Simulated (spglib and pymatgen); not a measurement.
An unreduced description of a crystal follows.

```
CELL_PARAMETERS angstrom
     -1.27726     2.86224     3.98025
      2.68976    -3.84621     0.40480
      8.86121    -0.00896    -0.37420
ATOMIC_POSITIONS crystal
  Al 0.23346 0.85771 0.37937
  Na 0.23346 0.35771 0.87937
  O  0.46369 0.37851 0.31903
  O  0.93462 0.86685 0.77255
  O  0.94470 0.98765 0.19145
  O  0.00268 0.72777 0.56729
  O  0.52222 0.72777 0.56729
  O  0.00323 0.33691 0.43971
  O  0.53230 0.84857 0.98619
  O  0.46424 0.98765 0.19145
  S  0.59614 0.79437 0.16807
  S  0.87078 0.92105 0.59067
```

**Question.** What is the symmetry of this crystal? Give space group, standard cell and sites.

**Answer.** Monoclinic, point group 2/m, Pearson symbol mS24; the primitive cell holds 12 atoms. Sites, in one of the equivalent choices of origin:

Space group C2/m (No. 12); a = 7.9437 Å, b = 5.0662 Å, c = 7.3088 Å, α = 90.00°, β = 93.01°, γ = 90.00°

```csv
atom,site,symmetry,x,y,z
Na,2c,2/m,0.5000,0.5000,0.5000
Al,2a,2/m,0.0000,0.0000,0.0000
S,4i,m,0.3627,0.0000,0.2113
O,4i,m,0.2988,0.0000,0.3932
O,8j,1,0.4710,0.2402,0.1879
O,4i,m,0.2302,0.0000,0.0603
```

The structure is the DFT-relaxed one (GGA, GGA+U or r2SCAN) of Materials Project entry mp-1210191. Analysis: spglib and pymatgen, 0.01 Å.
